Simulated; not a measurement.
Input and output of a self-consistent single point for Cr (Im-3m, 2 atoms in the cell) (unnamed code).

Method: PBE (plane waves, PAW; the unnamed code).

The change in words: lattice scaled by 0.98. Reference geometry:
```yaml
crystal:
  lattice:
    - [2.88000, 0.00000, 0.00000]
    - [0.00000, 2.88000, 0.00000]
    - [0.00000, 0.00000, 2.88000]
  atoms:
    - { symbol: Cr, position: [0.00000, 0.00000, 0.00000], spin: 1.5 }
    - { symbol: Cr, position: [0.50000, 0.50000, 0.50000], spin: -1.5 }
```
(The spins are starting values, not results.)

Reference input (self-consistent single point, DFT, PBE, plane waves, default PAW files): basis.ecutwfc = 420 eV; kpoints.mp_grid.grid = 9 9 9; hamiltonian.xc = pbe; hamiltonian.pseudopotentials = {kind: paw} (the program's default PAW files); magnetization.spin_polarized = true; scf.occupations.method = gaussian; scf.occupations.width = 0.2 eV. This run's input differs from it in these lines:

```diff
@@ -3,5 +3,5 @@
   lattice:
-    - [2.88000000, 0.00000000, 0.00000000]
-    - [0.00000000, 2.88000000, 0.00000000]
-    - [0.00000000, 0.00000000, 2.88000000]
+    - [2.82240000, 0.00000000, 0.00000000]
+    - [0.00000000, 2.82240000, 0.00000000]
+    - [0.00000000, 0.00000000, 2.82240000]
   atoms:
```

Output, abridged:

```
SCF iter   1: F=—  HF=-6761.082696 eV  |F-HF|=—  |Δ(HF+E_count)|=         —  Δρ=1.58e-1 (↑1.58e-1 ↓1.58e-1)  dr2=1.08e1  dr2_m=2.05e0  M=0.000 μB ∫|m|=0.475 μB  β_m=0.30  ethr=3.10e-3  ⟨swp⟩=3.3  Hψ=2346  notcnv=0
Mixer restart at iter 1: flushing history
all-band conjugate gradients solve this SCF's bands
preconditioner: auto → none
   [... lines left out ...]
SCF iter   9: F=—  HF=-6755.473860 eV  |F-HF|=—  |Δ(HF+E_count)|=   2.84e-7  Δρ=1.30e-5 (↑1.30e-5 ↓1.30e-5)  dr2=4.04e-8  dr2_m=1.92e-8  M=0.000 μB ∫|m|=1.438 μB  β_m=0.99  ethr=6.84e-9  ⟨swp⟩=2.0  Hψ=1205  notcnv=0  defer=27
SCF iter  10: F=-6755.473860 eV  HF=-6755.473860 eV  |F-HF|=9.00e-11  |Δ(HF+E_count)|=   6.62e-9  Δρ=1.04e-6 (↑1.04e-6 ↓1.04e-6)  dr2=3.85e-10  dr2_m=1.19e-10  M=0.000 μB ∫|m|=1.437 μB  ethr=1.44e-10  ⟨swp⟩=4.3  Hψ=2671  notcnv=0
SCF 1 converged in 10 iterations: F = -6755.473860 eV  dr2 = 3.85e-10
Magnetization: 0.0000 μB (14.0000 up, 14.0000 down)
Absolute magnetization: 1.4370 μB (∫|ρ↑−ρ↓|, with the PAW one-centre terms)
Spin contamination: 0.2351 ħ² per cell (⟨S²⟩ above its minimum at these occupations)
Per-site moments (μB) at R_I (Å): [(0.6706546153991408, 1.008261416101995), (-0.6706546153991408, 1.008261416101995)]
Free energy (F): -6755.473860 eV
Internal energy: -6755.450300 eV  (E = F + TS)
E sigma→0 (E₀):  -6755.462080 eV
Entropy (-TS):   -0.023560 eV (-11.780 meV/atom)
Fermi energy:    20.069261 eV
--- Forces (eV/Å), atoms counted from 1 ---
  atom   1  Cr    -0.00000000     0.00000000    -0.00000000
  atom   2  Cr     0.00000000    -0.00000000     0.00000000
--- Stress (GPa, compression-positive) ---
        9.557034       0.000000       0.000000
        0.000000       9.557034       0.000000
        0.000000       0.000000       9.557034
  P = ⅓ Tr σ = 9.5570 GPa (95.570 kbar)
  The stress holds the Pulay correction. Without it, at fixed plane waves, as pw.x and ABINIT print it: P = 9.4512 GPa
```

The run converged in 10 iterations. Against the reference run the free energy rises by 12.9 meV/atom and the pressure goes from -2.79 to 9.56 GPa.

The starting cell has typed, rounded lattice constants, without a prior relaxation at this level. For this run, on top of that: lattice scaled by 0.98. The magnetic order is the one reached from the typed start; others were not searched systematically. With a pressure of about 10 GPa the cell is away from its equilibrium volume at this level. The unnamed code's pressure includes its estimate of the finite-basis (Pulay) stress.

Keys are those of the unnamed code.
